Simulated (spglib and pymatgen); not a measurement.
Space group Pnma (No. 62); a = 5.676 Å, b = 7.797 Å, c = 5.436 Å, α = 90.00°, β = 90.00°, γ = 90.00°

```csv
atom,site,symmetry,x,y,z
Fe,4b,-1,0.0000,0.0000,0.5000
Bi,4c,.m.,0.0528,0.2500,0.0104
O,4c,.m.,0.0293,0.7500,0.3994
O,8d,1,0.3027,0.0484,0.3073
```

**Question.** With the formal charges Fe +3, Bi +3, O -2, give the electrostatic site potentials and the Ewald energy per formula unit.

**Answer.** Ewald energy -164.58 eV per FeBiO3 (-15880 kJ/mol). Potentials: Fe (4b) -35.51 V, Bi (4c) -29.20 V, O (4c) 22.76 V, O (8d) 22.38 V (zero of potential: the cell average). This is the point-charge term alone, without repulsion, polarisation or covalency.

Coordinates from mp-645159 of the Materials Project (computed, not measured). Analysis: spglib and pymatgen, 0.01 Å.
